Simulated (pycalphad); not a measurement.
Computed with pycalphad from the COST 507 light-alloy database (1999), at 1 atm. The database dates from 1999; later assessments differ in places, in temperatures and in the compounds included. Phase fractions are per mole of atoms.

Task: Compare equilibrium and Scheil-Gulliver solidification of Al-39.6Zn (at.%).

Result: Both start at the liquidus, 813 K. In full equilibrium the last liquid goes at 719 K (range 94 K), and at 700 K the alloy holds FCC_A1. With no diffusion in the solid (Scheil-Gulliver, steps of 2 K) the liquid lasts to an invariant point at 654 K (range 159 K), where the last 0.20 of it freezes; the solid then holds FCC_A1 0.86, HCP_ZN 0.14.

```
last step ahead of the change, T (K)  liquid left there  liquid composition there (at.%)  solids forming below it
------------------------------------  -----------------  -------------------------------  -----------------------
813                                                1.00                          39.6 Zn                   FCC_A1
654                                                0.20                          88.3 Zn          FCC_A1 + HCP_ZN
```
Solids once formed stay as they are in this model, so peritectic reactions do not proceed; the changes are located to one step.

FCC_A1 is fcc; HCP_ZN is hcp (Zn).
